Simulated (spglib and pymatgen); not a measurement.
Rb2VAgSe4 structure problem

```cif
data_Ag8Rb16Se32V8
_chemical_formula_sum 'Rb16 V8 Ag8 Se32'
_space_group_name_H-M_alt 'Fddd :1'
_space_group_IT_number 70
_space_group_name_Hall 'F 2 2 -1d'
_cell_length_a 6.05150
_cell_length_b 14.15159
_cell_length_c 24.53763
_cell_angle_alpha 90.000
_cell_angle_beta 90.000
_cell_angle_gamma 90.000
loop_
_atom_site_label
_atom_site_type_symbol
_atom_site_symmetry_multiplicity
_atom_site_Wyckoff_symbol
_atom_site_fract_x
_atom_site_fract_y
_atom_site_fract_z
_atom_site_occupancy
Rb1 Rb 16 g 0.00000 0.00000 0.31909 1
V1 V 8 b 0.50000 0.50000 0.50000 1
Ag1 Ag 8 a 0.00000 0.00000 0.00000 1
Se1 Se 32 h 0.29237 0.09813 0.05613 1
```

Task: Treat the ions as point charges Rb +1, V +5, Ag +1, Se -2: what are the Madelung potentials and the lattice sum per formula unit?

Result: Ewald energy -181.40 eV per Rb2VAgSe4 (-17503 kJ/mol). Potentials: Rb (16g) -8.06 V, V (8b) -37.02 V, Ag (8a) -6.84 V, Se (32h) 19.35 V (zero of potential: the cell average). This is the point-charge term alone, without repulsion, polarisation or covalency.

Coordinates from mp-14635 of the Materials Project (computed, not measured). (spglib and pymatgen; tolerance 0.01 Å.)
